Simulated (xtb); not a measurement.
C4H6N2, SMILES N#C/C=C\CN. All values are semi-empirical tight-binding results from xtb (GFN2-xTB unless named), good for trends rather than for accurate numbers. Coordinates come from a GFN2-xTB optimisation. Other conformers were not sampled.

### Question
Estimate the properties. (An estimate is asked for; the answer gives what the named calculation found.)

### Answer

```yaml
orbital_gap: 2.96 eV
dipole_moment: 2.88 D
zero_point_energy: 58.9 kcal/mol
G − E(el) at 298.15 K (modified RRHO): 39.7 kcal/mol
static polarisability (D4 model): 61.2 bohr³
solvation energy, GFN2-xTB/ALPB(water): -7.9 kcal/mol
solvation energy, GFN2-xTB/ALPB(ether): -7.5 kcal/mol
```

Computed IR lines (harmonic; lines under 4 % of the strongest left out, lines within 3 cm⁻¹ merged):
ν (cm⁻¹): 132 (w), 217 (w), 277 (m), 398 (w), 761 (m), 883 (m), 912 (m), 923 (m), 973 (m), 1063 (w), 1120 (w), 1187 (w), 1257 (w), 1359 (w), 1565 (m), 1666 (m), 2367 (vs), 2837 (m), 2914 (w), 3085 (w), 3391 (w) (against the strongest line: vs over 80 %, s over 45 %, m over 15 %, w over 4 %, vw less)
